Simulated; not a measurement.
A self-consistent single point of BN (F-43m, 2 atoms in the cell) with the unnamed code.

Level of theory: PBEsol, PAW files made with PBE (plane waves; the unnamed code).

```
BN
1.0
    0.00000     1.84854     1.84854
    1.84854     0.00000     1.84854
    1.84854     1.84854     0.00000
B N
1 1
Direct
  0.00000   0.00000   0.00000
  0.75000   0.75000   0.75000
```

Reference input (self-consistent single point, DFT, PBEsol, plane waves, PAW files made with PBE): basis.ecutwfc = 420 eV; kpoints.mp_grid.grid = 8 8 8; hamiltonian.xc = pbesol; hamiltonian.pseudopotentials = {kind: paw} (the program's default PAW files); scf.occupations.method = fixed. This run's input differs from it in these lines:

Input for the unnamed code:
```diff
@@ -9,3 +9,3 @@
 basis:
-  ecutwfc: 420.0
+  ecutwfc: 545.0
 kpoints:
```

Log, with long lists cut:

```
SCF iter   1: F=—  HF=-534.301725 eV  |F-HF|=—  |Δ(HF+E_count)|=         —  Δρ=1.26e-1  dr2=1.64e0  ethr=3.10e-3  ⟨swp⟩=3.8  Hψ=1321  notcnv=0  defer=47
all-band conjugate gradients solve this SCF's bands
preconditioner: auto → none
SCF iter   2: F=—  HF=-533.825367 eV  |F-HF|=—  |Δ(HF+E_count)|=   4.76e-1  Δρ=5.99e-2  dr2=2.47e-1  ethr=3.10e-3  ⟨swp⟩=2.2  Hψ=673  notcnv=0  defer=14
SCF iter   3: F=—  HF=-533.772126 eV  |F-HF|=—  |Δ(HF+E_count)|=   5.32e-2  Δρ=2.14e-2  dr2=3.43e-2  ethr=3.09e-3  ⟨swp⟩=3.0  Hψ=386  notcnv=0  defer=48
SCF iter   4: F=—  HF=-533.766438 eV  |F-HF|=—  |Δ(HF+E_count)|=   5.69e-3  Δρ=3.34e-3  dr2=6.22e-4  ethr=4.28e-4  ⟨swp⟩=3.0  Hψ=381  notcnv=0  defer=52
SCF iter   5: F=—  HF=-533.766525 eV  |F-HF|=—  |Δ(HF+E_count)|=   8.68e-5  Δρ=2.69e-4  dr2=3.09e-6  ethr=7.77e-6  ⟨swp⟩=2.4  Hψ=328  notcnv=0  defer=52
SCF iter   6: F=—  HF=-533.766530 eV  |F-HF|=—  |Δ(HF+E_count)|=   4.81e-6  Δρ=2.09e-5  dr2=1.45e-8  ethr=1.25e-9  ⟨swp⟩=4.3  Hψ=1273  notcnv=0
SCF iter   7: F=-533.766530 eV  HF=-533.766530 eV  |F-HF|=5.25e-11  |Δ(HF+E_count)|=   1.33e-8  Δρ=1.26e-6  dr2=1.67e-10  ethr=1.81e-10  ⟨swp⟩=1.0  Hψ=710  notcnv=0
SCF 1 converged in 7 iterations: F = -533.766530 eV  dr2 = 1.67e-10
Free energy (F): -533.766530 eV
Internal energy: -533.766530 eV  (E = F + TS)
E sigma→0 (E₀):  -533.766530 eV
Fermi energy:    10.073628 eV
--- Forces (eV/Å), atoms counted from 1 ---
  atom   1  B     -0.00000000     0.00000000    -0.00000000
  atom   2  N      0.00000000     0.00000000    -0.00000000
--- Stress (GPa, compression-positive) ---
      -25.301132       0.000000      -0.000000
        0.000000     -25.301132       0.000000
       -0.000000       0.000000     -25.301132
  P = ⅓ Tr σ = -25.3011 GPa (-253.011 kbar)
  The stress holds the Pulay correction. Without it, at fixed plane waves, as pw.x and ABINIT print it: P = -25.3314 GPa
```

The run converged in 7 iterations. Against the reference run the free energy drops by 1.8 meV/atom, the pressure stays at -25.30 GPa and the gap on the mesh moves little (4.210 to 4.209 eV).

The starting cell comes from a database of computed structures (which also holds hypothetical and non-ambient phases and stackings), without a prior relaxation at this level. Its lattice was rescaled by a random factor within 2.5 % of one. The unnamed code's pressure includes its estimate of the finite-basis (Pulay) stress.
